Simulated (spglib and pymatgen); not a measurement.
## YTc₂ in P6₃/mmc

```cif
data_Tc8Y4
_chemical_formula_sum 'Y4 Tc8'
_space_group_name_H-M_alt 'P63/mmc'
_space_group_IT_number 194
_space_group_name_Hall '-P 6c 2c'
_cell_length_a 5.35193
_cell_length_b 5.35193
_cell_length_c 8.86967
_cell_angle_alpha 90.000
_cell_angle_beta 90.000
_cell_angle_gamma 120.000
loop_
_atom_site_label
_atom_site_type_symbol
_atom_site_symmetry_multiplicity
_atom_site_Wyckoff_symbol
_atom_site_fract_x
_atom_site_fract_y
_atom_site_fract_z
_atom_site_occupancy
Y1 Y 4 f 0.33333 0.66667 0.06298 1
Tc1 Tc 2 a 0.00000 0.00000 0.00000 1
Tc2 Tc 6 h 0.34246 0.17123 0.25000 1
```

### Question
Do the factor-group analysis of the Γ-point phonons.

### Answer
Point group 6/mmm, 12 atoms in the primitive cell, 36 modes. Γ = 2A1g + A2g + 2B1g + 2E1g + 3E2g + 3A2u + B1u + 3B2u + 4E1u + 3E2u. Acoustic: A2u + E1u. IR active: 2A2u + 3E1u. Raman active: 2A1g + 2E1g + 3E2g. Silent: A2g + 2B1g + B1u + 3B2u + 3E2u. (Labels as in phonopy's character tables, standard setting.)

Coordinates from mp-1102030 of the Materials Project (computed, not measured). Worked out with spglib and pymatgen to 0.01 Å.
